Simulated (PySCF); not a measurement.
Gas-phase reaction: SnO + H₂O → Sn(OH)₂

Method: PySCF energies plus ideal-gas RRHO corrections (1 bar). † marks an energy on the PBE0/def2-TZVP geometry and frequencies. MP2 and CCSD(T) freeze the core. All species are closed-shell singlets. Sn: scalar-relativistic def2 core potential, no spin-orbit coupling. Sn(OH)₂: computed as isolated molecules; such fragments, hydroxides, amides, oligomers or adducts are transient or little studied in the gas. MP2 isn't extrapolated to the basis-set limit. CCSD(T) isn't extrapolated to the basis-set limit. Warning, large T1 diagnostic: SnO (CCSD(T)/def2-TZVPP†).

```
level                ΔH°(298 K), kJ
-------------------  --------------
CCSD(T)/def2-TZVPP†             ___
MP2/def2-SVP†                  -137
PBE/def2-TZVP†                 -164
PBE0/def2-QZVP†                 ___
ωB97M-V/def2-TZVP†             -194
```

Question: Complete the blanks.

Answer: 
- CCSD(T)/def2-TZVPP†, ΔH°(298 K), kJ: -161
- PBE0/def2-QZVP†, ΔH°(298 K), kJ: -184
